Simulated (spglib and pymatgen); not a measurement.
**FeTeAs in P2₁/c**

Space group P2₁/c (No. 14); a = 6.1940 Å, b = 6.0957 Å, c = 6.2259 Å, α = γ = 90.00°, β = 114.08°

```tsv
atom	site	symmetry	x	y	z
Fe	4e	1	0.7147	0.4907	0.2076
Te	4e	1	0.1538	0.3713	0.3666
As	4e	1	0.6431	0.1479	0.3376
```

Task: How many optical modes are there at Γ, of which symmetry, and which show in IR and Raman spectra?

Result: Point group 2/m, 12 atoms in the primitive cell, 36 modes. Γ = 9Ag + 9Bg + 9Au + 9Bu. Acoustic: Au + 2Bu. IR active: 8Au + 7Bu. Raman active: 9Ag + 9Bg. Silent: none. (Labels as in phonopy's character tables, standard setting.)

Task: Can this crystal be polar, piezoelectric or chiral, and how many independent tensor components has it?

Result: 
```
Property                                                                                                    Result
------------------------  ----------------------------------------------------------------------------------------
Point group                                                                                                    2/m
Centre of inversion                                                                                            yes
Chiral (Sohncke) group                                                                                          no
Spontaneous polarisation                                                                                 forbidden
Dielectric tensor                                                       4 independent; non-zero ε11, ε22, ε33, ε13
Piezoelectric tensor                                                                                      all zero
Elastic tensor            13 independent; non-zero C11, C12, C13, C15, C22, C23, C25, C33, C35, C44, C46, C55, C66
```

(Cartesian frame: b along y, a along x; Voigt indices.)

The structure is the DFT-relaxed one (GGA, GGA+U or r2SCAN) of Materials Project entry mp-1102288. (spglib and pymatgen; tolerance 0.01 Å.)
